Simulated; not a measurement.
The crystal is Y2CF2 (MXene monolayer).

The cell holds 5 atoms: 1 C, 2 Y and 2 F. Its edges and angles: a = 3.555 Å, b = 3.555 Å, c = 33.400 Å, α = 90.0°, β = 90.0°, γ = 120.0°. Vacuum lies along c.

```
C Y F
1.0
     3.55459    0.00000    0.00000
    -1.77730    3.07837    0.00000
     0.00000    0.00000   33.40000
C Y F
1 2 2
Direct
  0.00000 0.00000 0.50000
  0.33333 0.66667 0.54105
  0.66667 0.33333 0.45895
  0.66667 0.33333 0.57626
  0.33333 0.66667 0.42374
```

The structure was relaxed with PBE-D3(BJ). The runs that relaxed it are not among those shown. PAW set soft_2, made with PBE.

Gaps computed with an electronic-structure code without a self-energy: PBE 1.11 eV, PBE+SOC 1.11 eV and HSE06 1.90 eV.

Q: Estimate the G0W0@PBE gap with 6×6×1 mesh, 338 empty bands, screening to 55 eV, default PAW files.

About 1.99 eV: on its mesh the run moves the gap from 1.11 eV by +0.88 eV. Among the scalar-relativistic levels given, HSE06 is nearest (−0.09 eV). Bands and cutoff are finite, so the gap is not at the basis limit. The miss can reach some tenths of an eV and take either sign; the mesh is an error of its own. The mesh in the plane is coarse for a sheet; gap and any exciton binding can still move on denser ones. The many-body steps are scalar-relativistic: spin-orbit coupling is not in them.

Wall times in the study that this comes from, which may hold more runs than are used here (Y2CF2, 5 atoms, k-mesh 6×6×1, cutoff 420 eV), all on 4 threads of Arm Neoverse V1, shared host:

| run | level | empty bands | screening cutoff | frequencies | wall time |
| --- | --- | --- | --- | --- | --- |
| SCF and bands | PBE | – | – | – | 3.5 s |
| G0W0 | PBE | 338 | 55 eV | contour deformation | 1.9 min |
| SCF and bands | HSE06 | – | – | – | 88 s |
| SCF and bands | PBE, spin-orbit | – | – | – | 17 s |

[Paths, hosts, dates, memory and timing lines, banners, echoed tables and standing remarks are left out of the program output.]

[Logs are printed without paths, hosts, clocks, repeated set-up lines and the standing remarks that a program may print on its own settings, such as how far it seeks lower states.]

[Runs of the session that timed out or met a known fault of the program may be left out.]

[Cells called generated may have been cut or substituted from an entry of the Crystallography Open Database or the Materials Project.]

[Hosts, paths, dates, database ids (printed as entryN), source tags and the programs' standing remarks are cut or masked in the printed files.]
